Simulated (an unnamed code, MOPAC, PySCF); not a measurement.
The same groups moved round the core (butadiene amino+boryl). All species are isolated molecules in the gas phase. One relaxed conformer stands for each flexible species; it need not be the lowest. Strings in code marks are SMILES.

Quantity: electronic energy of isomers of C4H8BN relative to `B/C=C(\N)C=C`, in eV. The restricted reference of `BC(=C)C(=C)N`, `BC(=C)/C=C\N`, `B/C(N)=C\C=C` and `B/C=C(\N)C=C` is unstable towards unrestricted orbitals. Semi-empirical values (MOPAC) are differences of heats of formation.

Level 1: frozen-core CCSD(T)/cc-pVTZ // PBE0-D4/def2-TZVP (unnamed code)
Level 2: PBE-D3(BJ)/def2-TZVP // PBE0-D4/def2-TZVP (PySCF)
Level 3: BP86/6-31G* // PBE0-D4/def2-TZVP (PySCF)
Level 4: PM6 // PBE0-D4/def2-TZVP (MOPAC)

| species | level 2 | level 3 | level 4 |
|---|---|---|---|
| `BC(=C)C(=C)N` | 0.51 | 0.50 | 0.078 |
| `B/C(N)=C\C=C` | 0.309 | 0.274 | 0.023 |
| `BC(=C)/C=C\N` | 0.46 | 0.45 | 0.093 |

Problem. What does level 1 give for each, and how far do the other levels lie from it on average?

Solution. 
- `BC(=C)C(=C)N`: 0.367
- `B/C(N)=C\C=C`: 0.338
- `BC(=C)/C=C\N`: 0.44
Mean absolute difference from level 1, which has limits of its own, over these rows (drawn at random from the members that have all these levels): level 2 0.064 eV, level 3 0.069 eV, level 4 0.317 eV.
